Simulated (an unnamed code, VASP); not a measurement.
**Cross-check of SnTe2 between VASP and the unnamed code**

Wanted: the spread between two codes on one cell, functional and k mesh. The cell is taken from a series of runs on this material, whose earlier steps may have relaxed, scaled, displaced or heated it; both programs get it as it stands.

Calculated with the unnamed code; plane waves, with VASP 6.6.1 beside it; PBE.

## Step 1: Starting point

The cell holds 3 atoms: 1 Sn and 2 Te. Cell: a = 3.802 Å, b = 3.888 Å, c = 32.411 Å, α = 90.0°, β = 90.0°, γ = 119.3°. Vacuum lies along c.

## Step 2: unnamed code: zone-centre phonons, PBE

The unnamed code runs on its PAW soft_1 files.

Second derivatives magnify differences that forces hide, and they need a tight electronic threshold.

File input.yaml:

```yaml
crystal:
  lattice:
    - [3.8021824467, 0.0, 0.0]
    - [-1.9010912234, 3.3915701864, 0.0]
    - [0.0, 0.0, 32.41096548]
  atoms:
    - { symbol: Sn, position: [0.3375502425, 0.6751004849, 0.3085375537] }
    - { symbol: Te, position: [0.6645582121, 0.3291164242, 0.3738505375] }
    - { symbol: Te, position: [0.6645582121, 0.3291164242, 0.2432245699] }
  periodic: [true, true, false]
kpoints:
  mp_grid: { grid: [12, 12, 1] }
hamiltonian:
  xc: pbe
  pseudopotentials: { kind: paw, paw: { folder: soft_1 } }
scf:
  occupations: { method: methfessel_paxton, width: 0.2 }
output:
  eigenvalues: true
phonons:
  method: dfpt
```

Run with:

```
> dft run input.yaml --threads 4 --pin off --max-ram 16384MiB --backend cpu --events-out ev --progress --plain --runs-dir out
```

Numbers of over 12 decimals in the logs are rounded to 6 here.

What it wrote:

```text
Warning: crystal.symmetry: narrowed to the stabiliser of the run's FFT grids — unitary ops 4 → 2. A phonons.method: dfpt run fills in the rows of the dynamical matrix that it does not solve by its symmetry operations, which is exact only for operations that map its FFT grids onto themselves: filled in by any other, the frequencies could depend on the order in which like atoms are typed, or, by more than the grids' own error, on where the crystal sits among the grids' points. Excluded: 2 operations. The run can therefore solve more perturbations, solve them on more k-points, or both, and cost more. [rest of the remark cut]
Engine: dft, aarch64-unknown-linux-gnu
Pseudopotentials: kind: paw
Pseudopotential: Sn, paw, valence charge 14, recommended cutoff 420 eV (normal), soft_1/Sn.paw
Pseudopotential: Te, paw, valence charge 16, recommended cutoff 420 eV (normal), soft_1/Te.paw
Functional definition: PBE
  parameter kappa = 0.804
  parameter beta = 0.066725
  exchange = pbe_x(kappa = kappa, mu = beta*pi^2/3)
  correlation = pbe_c(beta = beta)
Crystal: 3 atoms, lattice volume = 417.951 Å³
Basis set: ecut = 420 eV, 8185 PW (Γ), exchange–correlation on 54×54×450 points (8 copies of the dense FFT grid, shifted against one another)
Bands: 28, of which v1, the nominal top of the filled ones, is band 23 counted from 1 (22 counted from 0)
Symmetry: 4 space group operations
k-points: 43 of 144 (irreducible under 2 space group operations, time reversal used)
Non-local potential: Sn, projectors of the file, l = 0: 2, l = 1: 2, l = 2: 2, l = 3: 1
Non-local potential: Te, projectors of the file, l = 0: 2, l = 1: 2, l = 2: 2, l = 3: 1
PAW form: soft (Blöchl's): semilocal exchange-correlation on the pseudo side does not see the compensation charge
PAW one-centre angular grid: Sn, 590 points (default); XC on 64 Gauss nodes
PAW one-centre angular grid: Te, 590 points (default); XC on 64 Gauss nodes
Initial density: superposition of atomic densities (neutral atoms: chi_scale 0, normalization atom)
Initial wavefunctions: pseudopotential atomic-orbital guess
Functional: x = pbe(κ = 0.804, μ = 0.219515), c = pbe(β = 0.066725)
iter 1 solved again at ethr=4.94e-4 eV; its pass at ethr=3.10e-3 eV (dr2=2.27e-1 eV) is discarded
SCF iter   1: F=—  HF=-19984.114818 eV  |F-HF|=—  |Δ(HF+E_count)|=         —  Δρ=6.24e-3  dr2=2.30e-1  ethr=4.94e-4  ⟨swp⟩=2.0  Hψ=10185  notcnv=0
preconditioner: auto → LDOS  [metal: Δε(μ)=0.019 eV  Ē_g=8.021 eV  σ=0.200 eV  W_gap=0.08  n_scr=24 (ndim 8)  ℏωp=7.3 eV  f_vac=0.737  D(μ)=2.46/eV (n_scr^D=10)  β→1.0]
SCF iter   2: F=—  HF=-19984.063666 eV  |F-HF|=—  |Δ(HF+E_count)|=   5.12e-2  S|Δr|=    0.00e0  Δρ=2.22e-3  dr2=2.87e-2  ethr=4.94e-4  ⟨swp⟩=3.5  Hψ=2548  notcnv=0
SCF iter   3: F=—  HF=-19984.067720 eV  |F-HF|=—  |Δ(HF+E_count)|=   4.05e-3  S|Δr|=    0.00e0  Δρ=1.21e-3  dr2=1.16e-2  ethr=6.23e-5  ⟨swp⟩=2.4  Hψ=2434  notcnv=0
SCF iter   4: F=—  HF=-19984.064062 eV  |F-HF|=—  |Δ(HF+E_count)|=   3.66e-3  S|Δr|=    0.00e0  Δρ=1.88e-4  dr2=1.52e-4  ethr=2.52e-5  ⟨swp⟩=3.3  Hψ=2731  notcnv=0  defer=4
SCF iter   5: F=—  HF=-19984.064123 eV  |F-HF|=—  |Δ(HF+E_count)|=   6.06e-5  S|Δr|=    0.00e0  Δρ=3.79e-5  dr2=7.40e-6  ethr=3.29e-7  ⟨swp⟩=3.4  Hψ=2683  notcnv=0  defer=5
SCF iter   6: F=—  HF=-19984.064124 eV  |F-HF|=—  |Δ(HF+E_count)|=   1.34e-6  S|Δr|=    0.00e0  Δρ=1.09e-5  dr2=5.66e-7  ethr=1.61e-8  ⟨swp⟩=3.8  Hψ=2773  notcnv=0  defer=5
SCF iter   7: F=—  HF=-19984.064118 eV  |F-HF|=—  |Δ(HF+E_count)|=   6.52e-6  S|Δr|=    0.00e0  Δρ=2.54e-6  dr2=2.67e-8  ethr=1.23e-9  ⟨swp⟩=2.5  Hψ=2019  notcnv=0  defer=5
SCF iter   8: F=—  HF=-19984.064118 eV  |F-HF|=—  |Δ(HF+E_count)|=   1.10e-7  S|Δr|=    0.00e0  Δρ=6.42e-7  dr2=1.80e-9  ethr=5.80e-11  ⟨swp⟩=3.8  Hψ=2894  notcnv=0  defer=5
SCF iter   9: F=—  HF=-19984.064118 eV  |F-HF|=—  |Δ(HF+E_count)|=   4.21e-9  S|Δr|=    0.00e0  Δρ=2.09e-7  dr2=1.73e-10  ethr=3.91e-12  ⟨swp⟩=2.7  Hψ=1986  notcnv=0  defer=5
SCF iter  10: F=—  HF=-19984.064118 eV  |F-HF|=—  |Δ(HF+E_count)|=   1.46e-9  S|Δr|=    0.00e0  Δρ=4.62e-8  dr2=1.07e-11  ethr=1.00e-12  ⟨swp⟩=2.8  Hψ=2023  notcnv=0  defer=5
SCF iter  11: F=-19984.064118 eV  HF=-19984.064118 eV  |F-HF|=1.16e-10  |Δ(HF+E_count)|=  2.66e-10  S|Δr|=    0.00e0  Δρ=1.67e-8  dr2=8.94e-13  ethr=1.00e-12  ⟨swp⟩=15.7  Hψ=8564  notcnv=0
SCF 1 converged in 11 iterations: F = -19984.064118 eV  dr2 = 8.94e-13
  greatest PAW one-centre occupation: 0.998 electrons in one spin orbital (limit 2), on the Te atom at site 1 (counted from 0), in its partial waves of l = 2
DFPT response loops at Γ: preconditioner auto → none (partly filled bands, converged f_vac=0.740); β = 0.50; Broyden in place of MSR1
SCF converged after 11 iterations
Stability not checked: this state was not tested for a lower state beside it, because cold or Methfessel-Paxton smearing, or corrected tetrahedra, fill the levels in a way that the test cannot read (fill_not_monotonic; see scf.lower_state_search)
Free energy (F): -19984.064118 eV
Harris-Foulkes:  -19984.064118 eV  (|F-HF|=1.16e-10)
Internal energy: -19984.064737 eV  (E = F + TS)
E sigma→0 (E₀):  -19984.064273 eV
Entropy (-TS):   0.000620 eV (0.207 meV/atom)
Fermi energy:    -5.182820 eV
--- Per-component energies (eV) ---
  E_band       = -1251.552126
  E_kinetic    = 508.741757
  E_local      = -93208.953747  (includes V_loc(G=0)·N_el)
  E_nonlocal   = 275.115664
  E_hartree    = 46282.982789
  E_xc         = -369.212373
  E_vxc        = -281.750078  (∫ρ·V_xc dr)
  E_paw        = -13709.104098  (= ΣΔE_a)
  E_vpaw       = -1110.671809  (= ΣTr[D̂ρ^β])
  E_aug_tail   = 0.000466  (compensation charges beyond the density's cutoff)
  E_ewald      = 40236.364805
  E_smearing   = 0.000620  (= −TS)
  E_closure    = 0.000000  (closes the sum)
  Σ components = -19984.064118   (vs F -19984.064118, Δ=0.00e0)
--- Band table (eV; the first three rows and the last of 43) ---
  k-point 0: bands = [... 19 lower, -4.7860, -4.4979, -4.4666, -4.2206, -4.0210, -1.2024 (-1.2024°), -1.1975 (-1.1976°), -1.0390, ... 1 higher]
  k-point 1: bands = [... 19 lower, -5.6400, -4.7689, -4.6573, -4.1070, -4.0458, -1.5580 (-1.5580°), -0.9375 (-0.9375°), -0.9038, ... 1 higher]
  k-point 2: bands = [... 19 lower, -6.8090, -5.8208, -5.0276, -4.3252, -3.9748, -2.1881, -0.7829 (-0.7829°), -0.5375, ... 1 higher]
  k-point 42: bands = [... 19 lower, -8.2741, -8.1670, -6.7322, -5.8886, -5.2137, -3.3064, -1.1948, -1.0783, ... 1 higher]
  ° read free of the cell's end (the report's vacuum.weakly_bound_levels)
--- Phonons (Γ-DFPT): 9 representative perturbations + reference, on 43 of 144 k-points (Σ response iterations 34) ---
  ASR residual: 2.404e-4 → 0.000e0 eV/Å²; symmetrization residual: 5.865e-5 eV/Å²
  The last average, over the group as it would stand without the narrowing to the FFT grids, took up to 2.408e-5 eV/Å² of the zone centre's force constants
  ASR residual per site (eV/Å²): 2.40e-4 4.40e-5 2.80e-5
  Γ frequencies (cm⁻¹): 0.00 0.00 0.00 48.05 51.91 83.44 85.06 87.77 95.57
  non-analytic LO–TO correction: not included (Born effective charges unavailable; polar crystals: no LO–TO splitting at Γ)
```

Elapsed: 2.5 min, on 4 threads of Arm Neoverse V1, shared host; peak memory 1.9 GiB.

Reading the cycles: dr2 is the Hartree energy of the density residual (eV), the measure of convergence; HF is the Harris–Foulkes estimate of the energy, which meets the free energy F at convergence.

[end of part 1 of 2]

[Lines on the potential files, build, host, timing and source positions are cut from VASP's logs without a mark.]

[Logs are printed without paths, hosts, clocks, repeated set-up lines and the standing remarks that a program may print on its own settings, such as how far it seeks lower states.]

[Hosts, paths, dates, database ids (printed as entryN), source tags and the programs' standing remarks are cut or masked in the printed files.]

[VASP runs that did not converge can be left out without a line of their own.]
